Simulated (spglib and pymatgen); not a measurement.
Space group C2/c (No. 15); a = 7.436 Å, b = 10.946 Å, c = 5.254 Å, α = γ = 90.00°, β = 134.18°

```json
[
 {"atom": "Yb", "site": "4e", "symmetry": "2", "x": "0.0000", "y": "0.3744", "z": "0.2500"},
 {"atom": "Nb", "site": "4e", "symmetry": "2", "x": "0.0000", "y": "0.1211", "z": "0.7500"},
 {"atom": "O", "site": "8f", "symmetry": "1", "x": "0.3215", "y": "0.2822", "z": "0.3123"},
 {"atom": "O", "site": "8f", "symmetry": "1", "x": "0.2405", "y": "0.0306", "z": "0.1787"}
]
```

### Question
How many optical modes are there at Γ, of which symmetry, and which show in IR and Raman spectra?

### Answer
Point group 2/m, 12 atoms in the primitive cell, 36 modes. Γ = 8Ag + 10Bg + 8Au + 10Bu. Acoustic: Au + 2Bu. IR active: 7Au + 8Bu. Raman active: 8Ag + 10Bg. Silent: none. (Labels as in phonopy's character tables, standard setting.)

Coordinates from mp-5466 of the Materials Project (computed, not measured). By spglib and pymatgen, symprec 0.01 Å.
